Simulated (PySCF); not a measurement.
Gas-phase reaction: 2 HBNH + 2 H → 2 BH2 + N2H2

Method: PySCF energies (xtb for GFN2) plus ideal-gas RRHO corrections (1 bar). S°(298 K) at PBE0/def2-TZVP differs from the NASA 1993 table for BH2 (+14 J/mol/K); whether the harmonic model or the table's entry is off was not settled. † marks an energy on the PBE0/def2-TZVP geometry and frequencies; other levels use their own. MP2 and CCSD(T) freeze the core. Open shells (unrestricted): H (multiplicity 2), BH2 (multiplicity 2); the rest are closed-shell singlets. GFN2 has no spin-polarisation term. B3LYP is the form with VWN-RPA correlation. HBNH: computed as isolated molecules; such fragments, hydroxides, amides, oligomers or adducts are transient or little studied in the gas. MP2 isn't extrapolated to the basis-set limit; its ΔH°(298 K) is 373.7 kJ in def2-SVP and 353.5 kJ in def2-TZVPP. CCSD(T) isn't extrapolated to the basis-set limit; its ΔH°(298 K) is 320.6 kJ in def2-SVP and 297.8 kJ in def2-TZVPP. The harmonic model lacks anharmonicity and excited electronic states, which grow with temperature; levels with a mode under 35 cm⁻¹ are left out.

ΔH° and ΔS° at 298 K: B3LYP/def2-TZVP† 298 kJ, -43 J/K; CCSD(T)/def2-TZVPP† 298 kJ, -43 J/K; GFN2-xTB 314 kJ, -47 J/K; M06-2X/def2-TZVP† 315 kJ, -43 J/K; MP2/def2-TZVPP† 354 kJ, -43 J/K.

Task: With the heat capacities included, give log10 K (1 bar) at 1200, 1400, 1600, 1800, 2000 K from B3LYP/def2-TZVP†, CCSD(T)/def2-TZVPP†, GFN2-xTB, M06-2X/def2-TZVP†, MP2/def2-TZVPP†.

Result: 
```csv
T (K),B3LYP/def2-TZVP†,CCSD(T)/def2-TZVPP†,GFN2-xTB,M06-2X/def2-TZVP†,MP2/def2-TZVPP†
1200,-16.3,-16.3,-17.2,-17.1,-18.8
1400,-14.7,-14.7,-15.5,-15.3,-16.7
1600,-13.4,-13.4,-14.1,-14.0,-15.3
1800,-12.5,-12.5,-13.1,-13.0,-14.1
2000,-11.8,-11.8,-12.3,-12.2,-13.2
```
